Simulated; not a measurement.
Input:
A basis named .json is the Basis Set Exchange file of that set.

Input for the program:
```yaml
crystal:
  periodic: [false, false, false]
  atoms:
    - {symbol: C, position_ang: [-0.47405395, 1.39894466, -0.52796361]}
    - {symbol: C, position_ang: [-0.38599760, -0.11682684, -0.36366009]}
    - {symbol: C, position_ang: [-1.69857906, -0.70324892, 0.15235700]}
    - {symbol: C, position_ang: [0.77242340, -0.49729897, 0.55823938]}
    - {symbol: N, position_ang: [2.04993320, -0.10331456, 0.03528619]}
    - {symbol: H, position_ang: [0.47302132, 1.80536197, -0.88334974]}
    - {symbol: H, position_ang: [-0.71205540, 1.87670751, 0.42747603]}
    - {symbol: H, position_ang: [-1.25512898, 1.67197360, -1.24004050]}
    - {symbol: H, position_ang: [-0.16764896, -0.55589574, -1.34301878]}
    - {symbol: H, position_ang: [-1.64837683, -1.79156365, 0.23414033]}
    - {symbol: H, position_ang: [-2.52648541, -0.45563346, -0.51416390]}
    - {symbol: H, position_ang: [-1.94133398, -0.30465751, 1.14173879]}
    - {symbol: H, position_ang: [0.77057344, -1.58650621, 0.73666695]}
    - {symbol: H, position_ang: [0.61509119, -0.05136855, 1.55677763]}
    - {symbol: H, position_ang: [2.76005442, -0.37463558, 0.72293372]}
basis:
  gaussian:
    orbitals: def2-QZVPP.json
hamiltonian:
  xc: {name: PBE0}
magnetization: {spin_polarized: true, initial_magnetization: 1}
```

Problem. Predict the final energy.

Solution. -212.96848 Eh (PBE0/def2-QZVPP). The basis has 585 functions.

It need not be the lowest isomer of its formula.
